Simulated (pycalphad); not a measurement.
CALPHAD calculation (pycalphad, COST 507 light-alloy database (1999)), 1 atm. These are 1990s assessments: newer ones move some temperatures and phases. Kinetics are ignored, which matters at the lower temperatures.

**Al-2.09Mg-0.37Cu (at.%): equilibrium cooling sequence**

```json
[
 {"T (K)": "921.7", "phases above": "liquid", "phases below": "fcc + liquid"},
 {"T (K)": "879.6", "phases above": "fcc + liquid", "phases below": "fcc"},
 {"T (K)": "650.4", "phases above": "fcc", "phases below": "fcc + SPHASE"},
 {"T (K)": "500.0", "phases above": "fcc + SPHASE", "phases below": "fcc + SPHASE + TAU"},
 {"T (K)": "430.5", "phases above": "fcc + SPHASE + TAU", "phases below": "fcc + TAU"}
]
```

Changes were sought between steps of 25 K, so a narrower field can be missed.

Database names, with the compositions (at.%) that they take in these runs: SPHASE: Al 50 Mg 25 Cu 25; TAU: Al 50-52 Mg 39 Cu 9-11.
